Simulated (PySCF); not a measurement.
Gas-phase reaction: 2 SiF₃ + SiH₃ = 3 SiHF₂

Method: PySCF energies (xtb for GFN2) plus ideal-gas RRHO corrections (1 bar). † marks an energy on the PBE0/def2-TZVP geometry and frequencies; other levels use their own. MP2 and CCSD(T) freeze the core. 6-31G* has spherical d functions here. Open shells (unrestricted): SiF₃ (multiplicity 2), SiH₃ (multiplicity 2), SiHF₂ (multiplicity 2). GFN2 has no spin-polarisation term. B3LYP is the form with VWN-RPA correlation. SiHF₂: computed as isolated molecules; such fragments, hydroxides, amides, oligomers or adducts are transient or little studied in the gas. MP2 isn't extrapolated to the basis-set limit; its ΔH°(298 K) is 40.2 kJ in def2-SVP and 36.2 kJ in def2-TZVPP. CCSD(T) isn't extrapolated to the basis-set limit; its ΔH°(298 K) is 38.2 kJ in def2-SVP and 37.2 kJ in def2-TZVPP. The harmonic model lacks anharmonicity and excited electronic states, which grow with temperature; levels with a mode under 35 cm⁻¹ are left out.

ΔH° and ΔS° at 298 K: B3LYP/def2-TZVP† 21 kJ, 33 J/K; CCSD(T)/def2-SVP† 38 kJ, 33 J/K; GFN2-xTB -88 kJ, 31 J/K; HF/6-31G* 43 kJ, 34 J/K; M06-2X/def2-TZVP† 34 kJ, 33 J/K; MP2/def2-TZVPP† 36 kJ, 33 J/K.

Q: With the heat capacities included, give log10 K (1 bar) at 500, 1200, 1600, 2000, 2500 K from B3LYP/def2-TZVP†, CCSD(T)/def2-SVP†, GFN2-xTB, HF/6-31G*, M06-2X/def2-TZVP†, MP2/def2-TZVPP†.

A: 
```
T (K)  B3LYP/def2-TZVP†  CCSD(T)/def2-SVP†  GFN2-xTB  HF/6-31G*  M06-2X/def2-TZVP†  MP2/def2-TZVPP†
-----  ----------------  -----------------  --------  ---------  -----------------  ---------------
500                -0.5               -2.3      10.8       -2.8               -1.8             -2.1
1200                0.7                0.0       5.4       -0.3                0.2              0.0
1600                0.9                0.4       4.4        0.2                0.5              0.4
2000                1.0                0.6       3.9        0.4                0.7              0.6
2500                1.1                0.8       3.4        0.6                0.9              0.8
```
